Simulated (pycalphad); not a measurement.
## Phase fractions of Mg-0.5Fe-1.17Cu (at.%)

Computed with pycalphad from the COST 507 light-alloy database (1999), at 1 atm. No gas phase is included, though pure Mg would boil below 1550 K. These are 1990s assessments: newer ones move some temperatures and phases. Not assessed as a whole: an extrapolation from subsystems, which can miss ternary compounds. Phase fractions are per mole of atoms. Kinetics are ignored, which matters at the lower temperatures.

```
T (K)  liquid    fcc    bcc    hcp  CUMG2
-----  ------  -----  -----  -----  -----
1550    1.000      -      -      -      -
1500    0.999  0.001      -      -      -
1450    0.998  0.002      -      -      -
1400    0.998  0.002      -      -      -
1350    0.997  0.003      -      -      -
1300    0.997  0.003      -      -      -
1250    0.996  0.004      -      -      -
1200    0.996  0.004      -      -      -
1150    0.996      -  0.004      -      -
1100    0.995      -  0.005      -      -
1050    0.995      -  0.005      -      -
1000    0.995      -  0.005      -      -
950     0.995      -  0.005      -      -
900     0.431      -  0.005  0.564      -
850     0.141      -  0.005  0.854      -
800     0.088      -  0.005  0.907      -
750         -      -  0.005  0.961  0.034
700         -      -  0.005  0.961  0.034
650         -      -  0.005  0.960  0.035
600         -      -  0.005  0.960  0.035
550         -      -  0.005  0.960  0.035
500         -      -  0.005  0.960  0.035
450         -      -  0.005  0.960  0.035
400         -      -  0.005  0.960  0.035
350         -      -  0.005  0.960  0.035
```

Database names, with the compositions (at.%) that they take in these runs: CUMG2: Mg 67 Cu 33.
